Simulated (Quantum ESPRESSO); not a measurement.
Quick settings and what they miss: SiSbPt5 (P1, 7 atoms in the cell)

Self-consistent single point.

```
SiSbPt5
1.0
    3.93243     0.00000     0.00000
    0.00000     3.93243     0.00000
    0.00000     0.00000     7.52182
Si Sb Pt
1 1 5
Cartesian
  2.06744   1.87781  -0.03698
  0.03068   0.09011   3.74211
 -0.05293   0.05513  -0.13733
  1.95963  -0.00658   5.66363
  1.92078  -0.00470   1.94495
  0.09871   1.94161   5.67155
 -0.12566   1.94527   1.95661
```

Computed with PBEsol, GBRV 1.5 ultrasoft (PBESOL) pseudopotentials (plane waves; Quantum ESPRESSO).

Base settings: ecutwfc = 40 Ry; ecutrho = 320 Ry; occupations = smearing; smearing = cold; degauss = 0.0036749 Ry; K_POINTS = automatic 5 5 3 0 0 0; conv_thr = 1e-10 Ry; mixing_beta = 0.7.

Tight run (finer mesh or higher cutoff; not a proven limit): ecutwfc: 40 Ry → 56 Ry; ecutrho: 320 Ry → 448 Ry; conv_thr: 1e-10 Ry → 7.3e-11 Ry; K_POINTS: automatic 5 5 3 0 0 0 → automatic 7 7 5 0 0 0. It gave Fermi level (on the code's own zero) 18.84 eV; pressure -0.02 GPa; largest force (vector length) 3.369 eV/Å.

Quick runs, as changes from the base:
- A: the base itself
- B: K_POINTS: automatic 5 5 3 0 0 0 → automatic 4 4 4 1 1 1
- C: ecutwfc: 40 Ry → 24 Ry; ecutrho: 320 Ry → 192 Ry; smearing: cold → mp; degauss: 0.0036749 Ry → 0.0099958 Ry; conv_thr: 1e-10 Ry → 7.3e-06 Ry; K_POINTS: automatic 5 5 3 0 0 0 → automatic 3 3 3 0 0 0
- D: ecutwfc: 40 Ry → 20 Ry; ecutrho: 320 Ry → 160 Ry; smearing: cold → fd; degauss: 0.0036749 Ry → 0.019992 Ry; K_POINTS: automatic 5 5 3 0 0 0 → automatic 2 2 2 1 1 1

Energies are extrapolated to zero smearing width, which holds to low order in the width alone (under cold and Methfessel-Paxton smearing the free energy itself is taken).

Dashes: pressure of C, not trusted under this conv_thr with d or f elements; time of C, under 30 s.

The count of work is k-points × plane waves × bands × iterations; it is no time. Core times come from one kind of shared machine and are given to one figure; runs under 30 s give none.

The starting cell comes from a database of computed structures (which also holds hypothetical and non-ambient phases and stackings), without a prior relaxation at this level. Its atoms were displaced at random from the sites of space group no. 123. Spin polarisation is off. In the base run, forces exceed 1 eV/Å.

| run | energy less tight (meV/atom) | pressure less tight (GPa) | largest miss in a force vector (eV/Å) | count of work / tight | core time / tight (rough) |
|---|---|---|---|---|---|
| A | 26.7 | -0.48 | 0.130 | 0.19 | 0.2 |
| B | 28.1 | -0.42 | 0.127 | 0.17 | 0.2 |
| C | 1522.4 | – | 0.193 | 0.019 | – |
| D | 7182.4 | -328.73 | 0.536 | 0.0068 | 0.03 |

Among the runs at the tight run's level, the energy misses run from 26.7 to 7182.4 meV/atom.

Left out of this page: 2 runs of the series outside the window shown, repeating another row's setting, or not comparable.
